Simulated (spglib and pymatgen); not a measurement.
Simulated powder pattern, Fe Kα, λ = 1.93735 Å (kinematic, ideal powder, no thermal factors, no anomalous dispersion; the 14 strongest lines at most, above 1 %, up to 2θ = 90°):

```csv
2θ (°),I/Imax (%)
22.83,25
22.88,29
26.56,79
29.79,60
32.07,28
33.07,66
38.07,100
38.73,46
42.78,47
46.73,45
47.79,33
53.33,27
55.76,28
58.90,24
```

Which structure gives this pattern?
A) Sm2SO2, P-3m1 (No. 164), a = b = 3.9031 Å, c = 6.7336 Å, α = β = 90.00°, γ = 120.00°
B) SmTlS2, R-3m, hexagonal axes (No. 166), a = b = 4.1134 Å, c = 22.4459 Å, α = β = 90.00°, γ = 120.00°
C) Nb(SBr)2, C2/m (No. 12), a = 6.6644 Å, b = 11.4504 Å, c = 7.1535 Å, α = γ = 90.00°, β = 109.52°
D) SmSBr, P2₁/c (No. 14), a = 6.9289 Å, b = 7.0145 Å, c = 6.9013 Å, α = γ = 90.00°, β = 99.52°

D, SmSBr, P2₁/c (No. 14), a = 6.9289 Å, b = 7.0145 Å, c = 6.9013 Å, α = γ = 90.00°, β = 99.52°

Other candidates: Nb(SBr)2, DFT-relaxed, Materials Project mp-1079264; SmTlS2, DFT-relaxed, Materials Project mp-999138; Sm2SO2, DFT-relaxed, Materials Project mp-5598.

Coordinates from mp-1208844 of the Materials Project (computed, not measured). By spglib and pymatgen, symprec 0.01 Å.
